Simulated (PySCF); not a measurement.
Gas-phase reaction: SnH2 + 4 HCl ⇌ SnCl4 + 3 H2

Computed with PySCF (xtb for GFN2) and rigid-rotor harmonic-oscillator thermochemistry at 1 bar. † marks an energy on the PBE0/def2-TZVP geometry and frequencies; other levels use their own. MP2 and CCSD(T) freeze the core. All species are closed-shell singlets. Sn: scalar-relativistic def2 core potential, no spin-orbit coupling. SnH2: computed as isolated molecules; such fragments, hydroxides, amides, oligomers or adducts are transient or little studied in the gas. MP2 isn't extrapolated to the basis-set limit. CCSD(T) isn't extrapolated to the basis-set limit.

```json
[
 {"level": "CCSD(T)/def2-TZVPP†", "ΔH°(298 K), kJ": "…"},
 {"level": "GFN2-xTB", "ΔH°(298 K), kJ": "…"},
 {"level": "HF/def2-TZVP†", "ΔH°(298 K), kJ": "…"},
 {"level": "M06-2X/def2-TZVP†", "ΔH°(298 K), kJ": "…"},
 {"level": "MP2/def2-SVP†", "ΔH°(298 K), kJ": "-362"},
 {"level": "MP2/def2-TZVPP†", "ΔH°(298 K), kJ": "-374"},
 {"level": "PBE/def2-TZVP†", "ΔH°(298 K), kJ": "-347"},
 {"level": "PBE0/def2-QZVP†", "ΔH°(298 K), kJ": "-341"},
 {"level": "LDA/def2-TZVP†", "ΔH°(298 K), kJ": "-360"}
]
```

Problem. Fill in the missing entries.

Solution. 
- CCSD(T)/def2-TZVPP†, ΔH°(298 K), kJ: -339
- GFN2-xTB, ΔH°(298 K), kJ: -208
- HF/def2-TZVP†, ΔH°(298 K), kJ: -332
- M06-2X/def2-TZVP†, ΔH°(298 K), kJ: -423
